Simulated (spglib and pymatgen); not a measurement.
**V2CuO6 structure problem**

```
CELL_PARAMETERS angstrom
      4.59490    -1.75880     0.00000
      4.59490     1.75880     0.00000
     -2.26751     0.00000     6.02202
ATOMIC_POSITIONS crystal
  V  0.80740 0.80740 0.84224
  V  0.19260 0.19260 0.15776
  Cu 0.00000 0.00000 0.50000
  O  0.97095 0.97095 0.77461
  O  0.02905 0.02905 0.22539
  O  0.65544 0.65544 0.60480
  O  0.34456 0.34456 0.39520
  O  0.69387 0.69387 0.06890
  O  0.30613 0.30613 0.93110
```

Compute the reciprocal basis b1, b2, b3 (a_i·b_j = 2π δ_ij).

rows in 1/Å:
```
 0.6837  -1.7862   0.2574
 0.6837   1.7862   0.2574
 0.0000   0.0000   1.0434
```

Zone volume 2.548 Å⁻³.

How many irreducible k-points remain of a Γ-centred 10×10×6 mesh, with time reversal?

172 of 600.

Structure: Materials Project mp-540757, relaxed with DFT. (spglib and pymatgen; tolerance 0.01 Å.)
